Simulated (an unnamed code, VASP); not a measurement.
# GdCd2N2 in two plane-wave programs

Wanted: the spread between two codes on one cell, functional and k mesh. The cell is taken from a series of runs on this material, whose earlier steps may have relaxed, scaled, displaced or heated it; both programs get it as it stands.

Main program and level: unnamed code; plane waves, with VASP 6.6.1 beside it; PBEsol, DFT+U.

## 1. Set-up

Symmetry: P-3m1, No. 164, trigonal system. Conventional cell: a = 3.493 Å, b = 3.493 Å, c = 7.371 Å, α = 90.00°, β = 90.00°, γ = 120.00°. Gd has 6 N at 2.41 Å nearest. Nearest to Cd lie 3 N at 2.36 Å. Nearest to N lie 3 Cd at 2.36 Å and 3 Gd at 2.41 Å. As first built, before any earlier steps moved the atoms or strained the cell (in the runner's words): invented: EuZn2Sb2 (P-3m1) with Cd for Zn, Gd for Eu, N for Sb. Farther neighbours and most contacts between anions are not listed.

## 2. The unnamed code: relaxation of cell and atoms, PBEsol, DFT+U

The unnamed code runs on its default PAW (the set named soft_2) files.

The relaxed volume is the usual yardstick between codes: in a stiff, nearly cubic crystal its relative difference is about their pressure difference at one cell divided by the bulk modulus.

input.yaml reads:

```yaml
crystal:
  lattice:
    - [3.49330271, 0.0, 0.0]
    - [-1.74665135, 3.02528889, 0.0]
    - [0.0, 0.0, 7.37088624]
  atoms:
    - { symbol: Gd, position: [0.0, 0.0, 0.0], spin: 7.0 }
    - { symbol: Cd, position: [0.66666667, 0.33333333, 0.34483119] }
    - { symbol: Cd, position: [0.33333333, 0.66666667, 0.65516881] }
    - { symbol: "N", position: [0.66666667, 0.33333333, 0.82014063] }
    - { symbol: "N", position: [0.33333333, 0.66666667, 0.17985937] }
magnetization:
  spin_polarized: true
kpoints:
  mp_grid: { grid: [10, 10, 4] }
hamiltonian:
  xc: pbesol
  hubbard: { sites: [{ species: Gd, l: f, u_eff: 3.6 }] }
scf:
  occupations: { method: fermi_dirac, width: 0.02 }
  lower_state_search: "off"
relax:
  adjacent_minimum: "off"
  f_tol: 0.01
  max_steps: 60
  cell: {}
```

Command:

```sh
$ dft run input.yaml --threads 2 --pin off --max-ram 5120MiB --backend cpu --events-out ev --progress --plain --runs-dir out
```

Numbers of over 12 decimals in the logs are rounded to 6 here.

Output:

```text
Gd: projections on atomic orbitals take those of the free atom [Kr 4d10] 4f7 5s2 5p6 5d1 6s2, of charge +0.00 (hamiltonian.pseudopotentials.projection_atoms); the dataset's partial waves leave at most 2.5e-4 of an orbital's norm unspanned inside its sphere
Cd: projections on atomic orbitals take those of the free atom [Ar 3d10] 4s2 4p6 4d10 5s2, of charge +0.00 (hamiltonian.pseudopotentials.projection_atoms); the dataset's partial waves leave at most 1.3e-5 of an orbital's norm unspanned inside its sphere
N: projections on atomic orbitals take those of the free atom [He] 2s2 2p3, of charge +0.00 (hamiltonian.pseudopotentials.projection_atoms); the dataset's partial waves leave at most 9.3e-9 of an orbital's norm unspanned inside its sphere
Engine: dft, aarch64-unknown-linux-gnu
Pseudopotentials: kind: paw
Pseudopotential: Gd, paw, valence charge 18, recommended cutoff 420 eV (normal), Gd.paw
Pseudopotential: Cd, paw, valence charge 20, recommended cutoff 420 eV (normal), Cd.paw
Pseudopotential: N, paw, valence charge 5, recommended cutoff 420 eV (normal), N.paw
Functional definition: PBEsol
  exchange = pbesol_x
  correlation = pbesol_c
Crystal: 5 atoms, lattice volume = 77.897 Å³
Basis set: ecut = 420 eV, 1519 PW (Γ), exchange–correlation on 48×48×100 points (8 copies of the dense FFT grid, shifted against one another)
Bands: 45, of which v1, the nominal top of the filled ones, is band 34 counted from 1 (33 counted from 0)
Symmetry: 12 space group operations
Space group: P-3m1 (ITA 164), of the structure as read, at distance tolerance 4.3e-5 Å
Magnetic group: BNS 164.85 (UNI 1315), of the structure as read, at distance tolerance 4.3e-5 Å
k-points: 50 of 400
Non-local potential: Gd, projectors of the file, l = 0: 3, l = 1: 2, l = 2: 2, l = 3: 3
Non-local potential: Cd, projectors of the file, l = 0: 3, l = 1: 2, l = 2: 2, l = 3: 1
Non-local potential: N, projectors of the file, l = 0: 2, l = 1: 2, l = 2: 1
PAW form: soft (Blöchl's): semilocal exchange-correlation on the pseudo side does not see the compensation charge
PAW frozen core: Gd, regenerated for the run's functional, and the local potential with it (the file was generated under x = pbe(κ = 0.804, μ = 0.219515), c = pbe(β = 0.066725))
PAW frozen core: Cd, regenerated for the run's functional, and the local potential with it (the file was generated under x = pbe(κ = 0.804, μ = 0.219515), c = pbe(β = 0.066725))
PAW frozen core: N, regenerated for the run's functional, and the local potential with it (the file was generated under x = pbe(κ = 0.804, μ = 0.219515), c = pbe(β = 0.066725))
PAW one-centre angular grid: Gd, 590 points (default); XC on 64 Gauss nodes
PAW one-centre angular grid: Cd, 590 points (default); XC on 64 Gauss nodes
PAW one-centre angular grid: N, 110 points (default); XC on 64 Gauss nodes
Initial density: superposition of atomic densities (chi_scale 0.1, normalization cell, long waves kept (reshape's long-wave potential 0.10 eV rms))
Starting moments: Σ|m| = 7 μB on 1 of 5 sites
Initial wavefunctions: pseudopotential atomic-orbital guess
Functional: x = pbesol(κ = 0.804, μ = 0.123457), c = pbesol(β = 0.046)
SCF iter   1: F=—  HF=-26353.444636 eV  |F-HF|=—  |Δ(HF+E_count)|=         —  Δρ=1.75e-1 (↑1.64e-1 ↓1.75e-1)  dr2=9.04e0  dr2_m=2.00e1  M=7.075 μB ∫|m|=7.281 μB  β_m=1.00  ethr=3.10e-3  ⟨swp⟩=5.4  Hψ=14568  notcnv=0
preconditioner: auto → Kerker (q_TF=auto, 2.667 Å⁻¹)  [metal: Δε(μ)=0.045 eV  Ē_g=11.296 eV  σ=0.020 eV  W_gap=0.42  n_scr=24 (ndim 8)  ℏωp=29.7 eV  f_vac=0.000  D(μ)=0.87/eV (n_scr^D=2)]
spin=Collinear: Kerker preconditioning applied to the charge; magnetization (m = ρ↑ − ρ↓) channel mixes plain (no charge-response kernel on spin).
SCF iter   2: F=—  HF=-26349.703895 eV  |F-HF|=—  |Δ(HF+E_count)|=    3.74e0  Δρ=2.67e-2 (↑2.24e-2 ↓2.67e-2)  dr2=6.03e0  dr2_m=1.35e-1  M=7.031 μB ∫|m|=7.126 μB  β_m=1.00  ethr=3.10e-3  ⟨swp⟩=2.1  Hψ=8710  notcnv=0  defer=315
SCF iter   3: F=—  HF=-26351.751773 eV  |F-HF|=—  |Δ(HF+E_count)|=    2.05e0  Δρ=1.15e-2 (↑1.15e-2 ↓1.12e-2)  dr2=5.82e-1  dr2_m=1.14e-2  M=6.982 μB ∫|m|=7.109 μB  β_m=1.00  ethr=3.10e-3  ⟨swp⟩=3.5  Hψ=8053  notcnv=0  defer=305
SCF iter   4: F=—  HF=-26353.303405 eV  |F-HF|=—  |Δ(HF+E_count)|=    1.55e0  Δρ=5.16e-3 (↑5.16e-3 ↓4.35e-3)  dr2=1.58e-1  dr2_m=1.53e-3  M=6.968 μB ∫|m|=7.122 μB  β_m=1.00  ethr=8.56e-4  ⟨swp⟩=2.2  Hψ=7322  notcnv=0  defer=275
SCF iter   5: F=—  HF=-26354.114771 eV  |F-HF|=—  |Δ(HF+E_count)|=   8.11e-1  Δρ=4.14e-3 (↑4.14e-3 ↓3.39e-3)  dr2=4.77e-2  dr2_m=1.13e-3  M=6.963 μB ∫|m|=7.132 μB  β_m=0.30  ethr=2.33e-4  ⟨swp⟩=2.5  Hψ=7767  notcnv=0  defer=275
Mixer restart at iter 5: flushing history
[...]
SCF iter   3: F=—  HF=-26354.894293 eV  |F-HF|=—  |Δ(HF+E_count)|=   1.57e-5  Δρ=3.96e-5 (↑3.96e-5 ↓3.40e-5)  dr2=8.64e-6  dr2_m=9.89e-8  M=6.956 μB ∫|m|=7.151 μB  β_m=0.73  ethr=1.99e-7  ⟨swp⟩=1.9  Hψ=4848  notcnv=0
SCF iter   4: F=—  HF=-26354.894287 eV  |F-HF|=—  |Δ(HF+E_count)|=   5.68e-6  Δρ=2.31e-5 (↑2.31e-5 ↓1.81e-5)  dr2=2.17e-6  dr2_m=4.60e-8  M=6.956 μB ∫|m|=7.151 μB  β_m=0.68  ethr=1.27e-8  ⟨swp⟩=2.0  Hψ=6851  notcnv=0
SCF iter   5: F=—  HF=-26354.894287 eV  |F-HF|=—  |Δ(HF+E_count)|=   4.47e-7  Δρ=6.24e-6 (↑6.24e-6 ↓5.71e-6)  dr2=2.20e-7  dr2_m=2.56e-9  M=6.956 μB ∫|m|=7.151 μB  β_m=0.73  ethr=3.18e-9  ⟨swp⟩=2.0  Hψ=6140  notcnv=0
SCF iter   6: F=-26354.894287 eV  HF=-26354.894287 eV  |F-HF|=2.25e-8  |Δ(HF+E_count)|=   1.92e-8  Δρ=3.43e-6 (↑3.43e-6 ↓3.06e-6)  dr2=3.90e-8  dr2_m=2.35e-10  M=6.956 μB ∫|m|=7.151 μB  ethr=1.32e-10  ⟨swp⟩=4.1  Hψ=14145  notcnv=0
SCF 2 converged in 6 iterations: F = -26354.894287 eV  dr2 = 3.90e-8
relax step   2: F+E_penalty+E_count = -26354.89428671 eV  Δ(F+E_penalty+E_count) = -2.627e-5 eV  max|allowed force component| = 3.327e-2 eV/Å  Δτ_max = 0.0074 Å  P = +0.158 GPa  Ω = 77.821 Å³  energy of the carried Pulay correction = +1.251e-4 eV  (6 SCF iters, dr2 threshold 9.00e-8 eV, rejected (line search))
[...]
relax step   3: F+E_penalty+E_count = -26354.89451971 eV  Δ(F+E_penalty+E_count) = -2.593e-4 eV  max|allowed force component| = 3.366e-3 eV/Å  Δτ_max = 0.0035 Å  P = +0.014 GPa  Ω = 77.831 Å³  energy of the carried Pulay correction = +1.090e-4 eV  (9 SCF iters, accepted)
[...]
relax step   4: F+E_penalty+E_count = -26354.89431488 eV  Δ(F+E_penalty+E_count) = +2.048e-4 eV  max|allowed force component| = 3.394e-3 eV/Å  Δτ_max = 0.0000 Å  P = +0.012 GPa  Ω = 77.831 Å³  stress off target by 3.59e-2 GPa  SCF on the basis re-selected at this cell (its energy is not comparable with the rows above)  (4 SCF iters)
basis re-selected at this cell: Δ(F+E_penalty+E_count) = +2.048e-4 eV, ΔP = -0.002 GPa vs the last step (what re-selecting the basis moved, of the pressure what is left beyond the Pulay correction that the steps carried, after the strain that the cell walked since its last selection, with what the two solves' SCF thresholds leave and, on support functions, any second-order correction that the steps lacked; it is no m [...]
SCF converged after 4 iterations
Magnetization: 6.9570 μB (37.4785 up, 30.5215 down)
Absolute magnetization: 7.1525 μB (∫|ρ↑−ρ↓|, with the PAW one-centre terms)
Spin contamination: 0.0623 ħ² per cell (⟨S²⟩ above its minimum at these occupations)
Per-site moments (μB) at R_I (Å): [(6.858479, 0.994479), (0.000901054, 0.971420), (0.000901054, 0.971420), (-0.043808, 0.971420), (-0.043808, 0.971420)]
Free energy (F): -26354.894315 eV
Harris-Foulkes:  -26354.894315 eV  (|F-HF|=1.09e-11)
Internal energy: -26354.892812 eV  (E = F + TS)
E sigma→0 (E₀):  -26354.893563 eV
Entropy (-TS):   -0.001503 eV (-0.301 meV/atom)
Fermi energy:    14.423004 eV
--- Per-component energies (eV) ---
  E_band       = -681.050048
  E_kinetic    = 1673.804220
  E_local      = -7893.993477  (includes V_loc(G=0)·N_el)
  E_nonlocal   = 453.665752
  E_hartree    = 3583.359082
  E_xc         = -704.044776
  E_vxc        = -849.730031  (∫ρ·V_xc dr)
  E_hubbard    = 0.164334  (on-site DFT+U / exact-exchange correction)
  E_vhub       = -12.399720  (the Hubbard potential's part of the band-sum identity)
  E_paw        = -14616.331309  (= ΣΔE_a)
  E_vpaw       = -1219.115072  (= ΣTr[D̂ρ^β])
  E_aug_tail   = 0.000203  (compensation charges beyond the density's cutoff)
  E_ewald      = -8852.918128
  E_core_change = 1.401288  (= ΣΔE_core)
  E_smearing   = -0.001503  (= −TS)
  E_closure    = -0.000000  (closes the sum)
  Σ components = -26354.894315   (vs F -26354.894315, Δ=0.00e0)
--- Forces (eV/Å), atoms counted from 1 ---
  atom   1  Gd    -0.00000000    -0.00000000     0.00000000
  atom   2  Cd    -0.00000000    -0.00000000    -0.00339399
  atom   3  Cd    -0.00000000     0.00000000     0.00339399
  atom   4  N     -0.00000000     0.00000000    -0.00143169
  atom   5  N      0.00000000    -0.00000000     0.00143169
  max |Σ_I F_I| component: 4.63e-18 eV/Å
--- Stress (GPa, compression-positive) ---
        0.035912      -0.000000      -0.000000
        0.000000       0.035912       0.000000
       -0.000000       0.000000      -0.035398
  P = ⅓ Tr σ = 0.0121 GPa (0.121 kbar)
Occupation matrices written to <dir>
--- Relaxed structure (3 steps of the walk, 2 accepted, 1 SCFs on fresh bases) ---
  F+E_penalty+E_count = -26354.89431488 eV   max|allowed force component| = 3.394e-3 eV/Å   (the final SCF, on the basis selected at the relaxed cell)
  cell:  # Å, volume = 77.8306 Å³
    - [3.490589, -2.8845091324289464e-9, 0]
    - [-1.745295, 3.022939, 0]
    - [0, 0, 7.376023]
  atoms:
    - { symbol: Gd, position: [0, 0, 0] }
    - { symbol: Cd, position: [0.666667, 0.333333, 0.344570] }
    - { symbol: Cd, position: [0.333333, 0.666667, 0.655430] }
    - { symbol: N, position: [0.666667, 0.333333, 0.820610] }
    - { symbol: N, position: [0.333333, 0.666667, 0.179390] }
```

Run time: 34 s. Hardware: 2 threads of Arm Neoverse V2, shared host; peak memory 0.68 GiB.

Reading the cycles: dr2 is the Hartree energy of the density residual (eV), the measure of convergence; HF is the Harris–Foulkes estimate of the energy, which meets the free energy F at convergence.

[end of part 1 of 2]

[Lines on the potential files, build, host, timing and source positions are cut from VASP's logs without a mark.]

[Logs are printed without paths, hosts, clocks, repeated set-up lines and the standing remarks that a program may print on its own settings, such as how far it seeks lower states.]

[Hosts, paths, dates, database ids (printed as entryN), source tags and the programs' standing remarks are cut or masked in the printed files.]

[VASP runs that did not converge can be left out without a line of their own.]
